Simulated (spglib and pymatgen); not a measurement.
```cif
data_Ho2Ir2Si6
_chemical_formula_sum 'Ho2 Si6 Ir2'
_space_group_name_H-M_alt 'I4mm'
_space_group_IT_number 107
_space_group_name_Hall 'I 4 -2'
_cell_length_a 4.15866
_cell_length_b 4.15866
_cell_length_c 9.77645
_cell_angle_alpha 90.000
_cell_angle_beta 90.000
_cell_angle_gamma 90.000
loop_
_atom_site_label
_atom_site_type_symbol
_atom_site_symmetry_multiplicity
_atom_site_Wyckoff_symbol
_atom_site_fract_x
_atom_site_fract_y
_atom_site_fract_z
_atom_site_occupancy
Ho1 Ho 2 a 0.00000 0.00000 0.99768 1
Si1 Si 2 a 0.00000 0.00000 0.41447 1
Si2 Si 4 b 0.00000 0.50000 0.26511 1
Ir1 Ir 2 a 0.00000 0.00000 0.65163 1
```

### Question
Describe the stacking of atomic layers parallel to (100) and the surface mesh of an ideal cut.

### Answer
Surface mesh 4.159 Å × 9.776 Å, angle 90.0°, area 40.66 Å². The stacking repeats (up to a lateral shift) every 2.079 Å. Layers (atoms within 0.1 Å grouped), per mesh:

```
layer  height (Å)      atoms  gap to next (Å)
-----  ----------  ---------  ---------------
1            0.00  Ho Ir Si3             2.08
```

Structure: Materials Project mp-1069461, relaxed with DFT. Analysis: spglib and pymatgen, 0.01 Å.
